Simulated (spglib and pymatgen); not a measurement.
**LiMg: one structure**

LiMg: cubic, a = 3.4153 Å, b = 3.4153 Å, c = 3.4153 Å, α = 90.00°, β = 90.00°, γ = 90.00°.

Q: Give the spacings of the planes (2 3 -1) and (023) and the angle between them.

A: d(2 3 -1) = 0.913 Å, d(023) = 0.947 Å, angle between normals 77.2°; both lie in the zone [11 -6 4].

Q: Compute d for (-1 -1 3) and (021) and their interplanar angle.

A: d(-1 -1 3) = 1.030 Å, d(021) = 1.527 Å, angle between normals 82.3°; both lie in the zone [-7 1 -2].

Q: Give the spacings of the planes (032) and (-1 2 1) and the angle between them.

A: d(032) = 0.947 Å, d(-1 2 1) = 1.394 Å, angle between normals 25.1°; both lie in the zone [-1 -2 3].

The structure is the DFT-relaxed one (GGA, GGA+U or r2SCAN) of Materials Project entry mp-1094889. (spglib and pymatgen; tolerance 0.01 Å.)
